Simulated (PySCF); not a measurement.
Constitutional and geometric isomers with formula C3H4O. All species are isolated molecules in the gas phase. One relaxed conformer stands for each flexible species; it need not be the lowest. Strings in code marks are SMILES.

Level of theory: M06-2X/def2-TZVP run with PySCF 2.14.0. All candidates: neutral, multiplicity 1. Delta-SCF ions had no search for a lower state. Excitations are Tamm–Dancoff values on a coarser integration grid. The basis has no diffuse functions, so Rydberg states are missing or too high.

The S1 excitation (TDA) is 3.75 eV and the T1 excitation (TDA) is 3.28 eV. The vertical ionisation energy (Delta-SCF) is 10.15 eV.

Q: Identify which member has these values.
A. `C=CC=O` (C–C–C–O torsion 180°)
B. `C=C=CO`
C. `CC=C=O`
D. `O=C1CC1`

A: A, `C=CC=O` (C–C–C–O torsion 180°). The others give `CC=C=O`: 3.53 eV, 3.26 eV, 9.16 eV; `C=C=CO`: 4.55 eV, 4.30 eV, 9.13 eV; `O=C1CC1`: 3.62 eV, 3.17 eV, 9.59 eV
